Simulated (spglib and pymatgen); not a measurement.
Simulated powder pattern, Cu Kα1, λ = 1.54056 Å (kinematic, ideal powder, no thermal factors, no anomalous dispersion; the 14 strongest lines at most, above 1 %, up to 2θ = 90°):

```csv
2θ (°),I/Imax (%)
10.16,14
26.28,100
30.80,33
30.88,28
31.83,77
34.45,68
46.88,40
46.94,17
48.58,11
49.52,24
56.92,23
59.46,19
60.08,25
82.93,11
```

### Question
To which candidate does the pattern belong?
A) BaTiO3, Amm2 (No. 38), a = 3.9833 Å, b = 5.7252 Å, c = 5.7507 Å, α = β = γ = 90.00°
B) Sr(AsO3)2, P-31m (No. 162), a = b = 4.8785 Å, c = 5.4511 Å, α = β = 90.00°, γ = 120.00°
C) Mn(AsO3)2, P-31m (No. 162), a = b = 4.8130 Å, c = 4.6815 Å, α = β = 90.00°, γ = 120.00°
D) Ba4As2O, I4/mmm (No. 139), a = b = 5.2021 Å, c = 17.4044 Å, α = β = γ = 90.00°

### Answer
D, Ba4As2O, I4/mmm (No. 139), a = b = 5.2021 Å, c = 17.4044 Å, α = β = γ = 90.00°

Other candidates: Mn(AsO3)2, DFT-relaxed, Materials Project mp-19409; Sr(AsO3)2, DFT-relaxed, Materials Project mp-754118; BaTiO3, DFT-relaxed, Materials Project mp-5777.

The structure is the DFT-relaxed one (GGA, GGA+U or r2SCAN) of Materials Project entry mp-8300. Worked out with spglib and pymatgen to 0.01 Å.
